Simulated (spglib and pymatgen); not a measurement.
Space group P2₁/c (No. 14); a = 9.2902 Å, b = 8.2820 Å, c = 19.5666 Å, α = γ = 90.00°, β = 118.10°

```
atom  site  symmetry       x       y       z
----  ----  --------  ------  ------  ------
Na      4e         1  0.2227  0.6536  0.2479
Na      4e         1  0.2881  0.3226  0.1241
Ba      4e         1  0.7866  0.4883  0.0961
Ba      4e         1  0.0919  0.4875  0.4039
Ba      4e         1  0.5488  0.3263  0.3679
Sb      4e         1  0.3253  0.0209  0.2474
Sb      4e         1  0.1168  0.2749  0.2503
Sb      4e         1  0.5017  0.1567  0.0367
Sb      4e         1  0.0714  0.6512  0.0383
```

Decompose the zone-centre vibrations into irreducible representations and say which are IR or Raman active.

Point group 2/m, 36 atoms in the primitive cell, 108 modes. Γ = 27Ag + 27Bg + 27Au + 27Bu. Acoustic: Au + 2Bu. IR active: 26Au + 25Bu. Raman active: 27Ag + 27Bg. Silent: none. (Labels as in phonopy's character tables, standard setting.)

Can this crystal be polar, piezoelectric or chiral, and how many independent tensor components has it?


| Item | Value |
|---|---|
| Point group | 2/m |
| Centre of inversion | yes |
| Chiral (Sohncke) group | no |
| Spontaneous polarisation | forbidden |
| Dielectric tensor | 4 independent; non-zero ε11, ε22, ε33, ε13 |
| Piezoelectric tensor | all zero |
| Elastic tensor | 13 independent; non-zero C11, C12, C13, C15, C22, C23, C25, C33, C35, C44, C46, C55, C66 |

(Cartesian frame: b along y, a along x; Voigt indices.)

Structure: Materials Project mp-1228324, relaxed with DFT. By spglib and pymatgen, symprec 0.01 Å.
